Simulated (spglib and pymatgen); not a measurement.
Space group Pm-3m (No. 221); a = 4.626 Å, b = 4.626 Å, c = 4.626 Å, α = 90.00°, β = 90.00°, γ = 90.00°

```csv
atom,site,symmetry,x,y,z
Y,1a,m-3m,0.0000,0.0000,0.0000
In,3c,4/mm.m,0.0000,0.5000,0.5000
```

Task: Which reflections appear in the electron diffraction pattern down [011]?

Result: one of each Friedel pair, out to 0.94 1/Å (kinematic intensities, thin crystal, no double diffraction; above 0.5 % of the strongest):

```tsv
hkl	g (1/Å)	d (Å)	I (%)
1 1 -1	0.374	2.671	100
1 -1 1	0.374	2.671	100
200	0.432	2.313	80
0 2 -2	0.611	1.635	42
3 1 -1	0.717	1.395	31
3 -1 1	0.717	1.395	31
2 2 -2	0.749	1.335	28
2 -2 2	0.749	1.335	28
400	0.865	1.156	20
1 3 -3	0.942	1.061	16
1 -3 3	0.942	1.061	16
```

Structure: Materials Project mp-20131, relaxed with DFT. (spglib and pymatgen; tolerance 0.01 Å.)
